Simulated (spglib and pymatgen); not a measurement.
## YbAlPd structure problem

```yaml
crystal:
  lattice:
    - [7.17761, 0.00000, 0.00000]
    - [0.00000, 4.25594, 0.00000]
    - [0.00000, 0.00000, 7.91239]
  atoms:
    - { symbol: Yb, position: [0.02708, 0.25000, 0.67718] }
    - { symbol: Yb, position: [0.97292, 0.75000, 0.32282] }
    - { symbol: Yb, position: [0.47292, 0.75000, 0.17718] }
    - { symbol: Yb, position: [0.52708, 0.25000, 0.82282] }
    - { symbol: Al, position: [0.14146, 0.25000, 0.06388] }
    - { symbol: Al, position: [0.85854, 0.75000, 0.93612] }
    - { symbol: Al, position: [0.35854, 0.75000, 0.56388] }
    - { symbol: Al, position: [0.64146, 0.25000, 0.43612] }
    - { symbol: Pd, position: [0.28288, 0.25000, 0.38162] }
    - { symbol: Pd, position: [0.71712, 0.75000, 0.61838] }
    - { symbol: Pd, position: [0.21712, 0.75000, 0.88162] }
    - { symbol: Pd, position: [0.78288, 0.25000, 0.11838] }
```

Question: Write the same structure as an XYZ file.

Answer: 
```xyz
12
Lattice="7.1776 0.0000 0.0000 0.0000 4.2559 0.0000 0.0000 0.0000 7.9124" Properties=species:S:1:pos:R:3 pbc="T T T"
Yb     0.1944     1.0640     5.3581
Yb     6.9832     3.1920     2.5543
Yb     3.3944     3.1920     1.4019
Yb     3.7832     1.0640     6.5105
Al     1.0153     1.0640     0.5054
Al     6.1623     3.1920     7.4069
Al     2.5735     3.1920     4.4616
Al     4.6041     1.0640     3.4508
Pd     2.0304     1.0640     3.0195
Pd     5.1472     3.1920     4.8929
Pd     1.5584     3.1920     6.9757
Pd     5.6192     1.0640     0.9367
```

Coordinates from mp-569338 of the Materials Project (computed, not measured). Analysis: spglib and pymatgen, 0.01 Å.
